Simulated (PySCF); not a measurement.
CH₈As₂OSi (SMILES CO[SiH]([AsH2])[AsH2]), singlet, geometry from GFN2-xTB; DF-PBE/def2-TZVPD run with PySCF.

Input for PySCF:
```python
from pyscf import gto, scf, dft

mol = gto.M(
    atom='''
Si   -0.149602   -0.575274    0.291975
As    2.059316   -0.571412   -0.423079
As   -1.167965    1.495830    0.796183
O    -0.835501   -1.301903   -1.005652
C    -2.200880   -1.463532   -1.200862
H    -0.371891   -1.447229    1.473521
H     2.531092   -0.736128    0.995504
H     2.168350    0.923809   -0.239915
H    -1.556431    1.686784   -0.646101
H    -2.499775    0.835398    1.042721
H    -2.715456   -0.496559   -1.139599
H    -2.362428   -1.891104   -2.190259
H    -2.624323   -2.130545   -0.445569
''',
    basis='def2-tzvpd',
    charge=0,
    spin=0,
    verbose=4,
    max_memory=1800,
)

mf = dft.RKS(mol)
mf.xc = 'pbe'
mf = mf.density_fit(auxbasis='def2-universal-jkfit')
mf.kernel()
```

**Question.** Predict the main parts of the log of this PySCF run.

**Answer.** 
```
PySCF version 2.14.0

[INPUT] verbose = 4
[INPUT] num. atoms = 13
[INPUT] num. electrons = 102
[INPUT] charge = 0
[INPUT] spin (= nelec alpha-beta = 2S) = 0
[INPUT] symmetry False subgroup None
[INPUT] Mole.unit = angstrom
[INPUT] Symbol           X                Y                Z      unit          X                Y                Z       unit  Magmom
[INPUT]  1 Si    -0.149602000000  -0.575274000000   0.291975000000 AA   -0.282706807687  -1.087110306583   0.551752785220 Bohr   0.0
[INPUT]  2 As     2.059316000000  -0.571412000000  -0.423079000000 AA    3.891543243935  -1.079812184290  -0.799503439055 Bohr   0.0
[INPUT]  3 As    -1.167965000000   1.495830000000   0.796183000000 AA   -2.207133973078   2.826709028908   1.504567815035 Bohr   0.0
[INPUT]  4 O     -0.835501000000  -1.301903000000  -1.005652000000 AA   -1.578868066800  -2.460240110750  -1.900406856621 Bohr   0.0
[INPUT]  5 C     -2.200880000000  -1.463532000000  -1.200862000000 AA   -4.159060433033  -2.765674654537  -2.269300293397 Bohr   0.0
[INPUT]  6 H     -0.371891000000  -1.447229000000   1.473521000000 AA   -0.702772138191  -2.734866449528   2.784551128795 Bohr   0.0
[INPUT]  7 H      2.531092000000  -0.736128000000   0.995504000000 AA    4.783070676078  -1.391080312624   1.881229915909 Bohr   0.0
[INPUT]  8 H      2.168350000000   0.923809000000  -0.239915000000 AA    4.097587642201   1.745746001408  -0.453373643175 Bohr   0.0
[INPUT]  9 H     -1.556431000000   1.686784000000  -0.646101000000 AA   -2.941228321783   3.187559791298  -1.220953938808 Bohr   0.0
[INPUT] 10 H     -2.499775000000   0.835398000000   1.042721000000 AA   -4.723890123035   1.578673425009   1.970457114333 Bohr   0.0
[INPUT] 11 H     -2.715456000000  -0.496559000000  -1.139599000000 AA   -5.131468143307  -0.938360514688  -2.153530001828 Bohr   0.0
[INPUT] 12 H     -2.362428000000  -1.891104000000  -2.190259000000 AA   -4.464341909004  -3.573668633069  -4.138989651864 Bohr   0.0
[INPUT] 13 H     -2.624323000000  -2.130545000000  -0.445569000000 AA   -4.959251732397  -4.026146546061  -0.842003379596 Bohr   0.0

nuclear repulsion = 713.398747105061
number of shells = 118
number of NR pGTOs = 482
number of NR cGTOs = 300
basis = def2-tzvpd
ecp = {}

******** <class 'pyscf.df.df_jk.DFRKS'> ********
method = DFRKS
initial guess = minao
damping factor = 0
level_shift factor = 0
DIIS = <class 'pyscf.scf.diis.CDIIS'>
diis_start_cycle = 1
diis_space = 8
diis_damp = 0
SCF conv_tol = 1e-09
SCF conv_tol_grad = None
SCF max_cycles = 50
direct_scf = False
XC library pyscf.dft.libxc version 7.1.2
    S. Lehtola, C. Steigemann, M. J. T. Oliveira, and M. A. L. Marques,  SoftwareX 7, 1–5 (2018)
XC functionals = pbe
    J. P. Perdew, K. Burke, and M. Ernzerhof,  Phys. Rev. Lett. 77, 3865 (1996)
    J. P. Perdew, K. Burke, and M. Ernzerhof,  Phys. Rev. Lett. 78, 1396 (1997)
    J. P. Perdew, K. Burke, and M. Ernzerhof,  Phys. Rev. Lett. 77, 3865 (1996)
    J. P. Perdew, K. Burke, and M. Ernzerhof,  Phys. Rev. Lett. 78, 1396 (1997)
radial grids:
    Treutler-Ahlrichs [JCP 102, 346 (1995); DOI:10.1063/1.469408] (M4) radial grids

becke partition: Becke, JCP 88, 2547 (1988); DOI:10.1063/1.454033
pruning grids: <function nwchem_prune>
grids dens level: 3
symmetrized grids: False
atomic radii adjust function: <function treutler_atomic_radii_adjust>
small_rho_cutoff = 0
Set gradient conv threshold to 3.16228e-05
Initial guess from minao.
tot grids = 166696
init E= -4877.33047317938
  HOMO = -0.27899410295484  LUMO = -0.0750999338123608  gap/eV = 5.54824
cycle= 1 E= -4878.37472310861  delta_E= -1.04  |g|= 1.04  |ddm|= 3.72
  HOMO = -0.0835128293116399  LUMO = -0.0293654744996532  gap/eV = 1.47342
cycle= 2 E= -4877.43631832439  delta_E= 0.938  |g|= 2.32  |ddm|= 2.42
  HOMO = -0.21708012964821  LUMO = -0.0345946798819915  gap/eV = 4.96568
cycle= 3 E= -4878.46996079869  delta_E= -1.03  |g|= 0.491  |ddm|= 2.21
  HOMO = -0.225724696737772  LUMO = -0.038696768920957  gap/eV = 5.08929
cycle= 4 E= -4878.5140115808  delta_E= -0.0441  |g|= 0.079  |ddm|= 0.415
  HOMO = -0.228001920904573  LUMO = -0.0442579250656517  gap/eV = 4.99993
cycle= 5 E= -4878.51439317514  delta_E= -0.000382  |g|= 0.0554  |ddm|= 0.134
  HOMO = -0.226799140889189  LUMO = -0.0412622094998705  gap/eV = 5.04872
cycle= 6 E= -4878.51512536198  delta_E= -0.000732  |g|= 0.0118  |ddm|= 0.0638
  HOMO = -0.226620665321969  LUMO = -0.0411436973393133  gap/eV = 5.04709
cycle= 7 E= -4878.51515785447  delta_E= -3.25e-05  |g|= 0.0035  |ddm|= 0.0143
  HOMO = -0.226745665100189  LUMO = -0.0410976393507062  gap/eV = 5.05174
cycle= 8 E= -4878.51516057979  delta_E= -2.73e-06  |g|= 0.000989  |ddm|= 0.00478
  HOMO = -0.226814379136287  LUMO = -0.0411580175253855  gap/eV = 5.05197
cycle= 9 E= -4878.51516088509  delta_E= -3.05e-07  |g|= 0.000255  |ddm|= 0.00132
  HOMO = -0.226798347074906  LUMO = -0.0411559449513031  gap/eV = 5.05159
cycle= 10 E= -4878.51516090185  delta_E= -1.68e-08  |g|= 8.34e-05  |ddm|= 0.000389
  HOMO = -0.226802420988124  LUMO = -0.0411527475579455  gap/eV = 5.05178
cycle= 11 E= -4878.51516090405  delta_E= -2.2e-09  |g|= 2.5e-05  |ddm|= 0.000131
  HOMO = -0.226801669695453  LUMO = -0.0411526566032285  gap/eV = 5.05177
cycle= 12 E= -4878.5151609042  delta_E= -1.47e-10  |g|= 4.95e-06  |ddm|= 2.71e-05
  HOMO = -0.226801096169789  LUMO = -0.0411525864609983  gap/eV = 5.05175
Extra cycle  E= -4878.51516090419  delta_E= 2.73e-12  |g|= 7.82e-06  |ddm|= 1.17e-05
converged SCF energy = -4878.51516090419
```
